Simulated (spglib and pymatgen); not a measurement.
Space group P6₃ (No. 173); a = b = 8.5978 Å, c = 5.4245 Å, α = β = 90.00°, γ = 120.00°

| atom | site | symmetry | x | y | z |
|---|---|---|---|---|---|
| Tb | 6c | 1 | 0.3560 | 0.0794 | 0.2005 |
| B | 2a | 3.. | 0.0000 | 0.0000 | 0.3716 |
| W | 2b | 3.. | 0.3333 | 0.6667 | 0.2437 |
| O | 6c | 1 | 0.2020 | 0.4622 | 0.0352 |
| O | 6c | 1 | 0.1245 | 0.1809 | 0.3627 |
| O | 6c | 1 | 0.1308 | 0.5175 | 0.4743 |

### Question
Generate every atomic position in the conventional cell.

### Answer
28 atoms, in fractional coordinates:

| atom | x | y | z |
|---|---|---|---|
| Tb | 0.0794 | 0.7234 | 0.7005 |
| Tb | 0.2766 | 0.3560 | 0.7005 |
| Tb | 0.3560 | 0.0794 | 0.2005 |
| Tb | 0.6440 | 0.9206 | 0.7005 |
| Tb | 0.7234 | 0.6440 | 0.2005 |
| Tb | 0.9206 | 0.2766 | 0.2005 |
| B | 0.0000 | 0.0000 | 0.3716 |
| B | 0.0000 | 0.0000 | 0.8716 |
| W | 0.3333 | 0.6667 | 0.2437 |
| W | 0.6667 | 0.3333 | 0.7437 |
| O | 0.2020 | 0.4622 | 0.0352 |
| O | 0.2602 | 0.7980 | 0.0352 |
| O | 0.4622 | 0.2602 | 0.5352 |
| O | 0.5378 | 0.7398 | 0.0352 |
| O | 0.7398 | 0.2020 | 0.5352 |
| O | 0.7980 | 0.5378 | 0.5352 |
| O | 0.0564 | 0.8755 | 0.3627 |
| O | 0.1245 | 0.1809 | 0.3627 |
| O | 0.1809 | 0.0564 | 0.8627 |
| O | 0.8191 | 0.9436 | 0.3627 |
| O | 0.8755 | 0.8191 | 0.8627 |
| O | 0.9436 | 0.1245 | 0.8627 |
| O | 0.1308 | 0.5175 | 0.4743 |
| O | 0.3867 | 0.8692 | 0.4743 |
| O | 0.4825 | 0.6133 | 0.4743 |
| O | 0.5175 | 0.3867 | 0.9743 |
| O | 0.6133 | 0.1308 | 0.9743 |
| O | 0.8692 | 0.4825 | 0.9743 |

The structure is the DFT-relaxed one (GGA, GGA+U or r2SCAN) of Materials Project entry mp-557110. By spglib and pymatgen, symprec 0.01 Å.
